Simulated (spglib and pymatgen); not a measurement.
CuPt$_{7}$ in Fm-3m

Space group Fm-3m (No. 225); a = b = c = 7.8128 Å, α = β = γ = 90.00°

```tsv
atom	site	symmetry	x	y	z
Cu	4b	m-3m	0.5000	0.5000	0.5000
Pt	4a	m-3m	0.0000	0.0000	0.0000
Pt	24d	m.mm	0.0000	0.2500	0.2500
```

Task: Do the factor-group analysis of the Γ-point phonons.

Result: Point group m-3m, 8 atoms in the primitive cell, 24 modes. Γ = A2u + Eu + 5T1u + 2T2u. Acoustic: T1u. IR active: 4T1u. Raman active: none. Silent: A2u + Eu + 2T2u. (Labels as in phonopy's character tables, standard setting.)

Structure: Materials Project mp-12608, relaxed with DFT. Analysis: spglib and pymatgen, 0.01 Å.
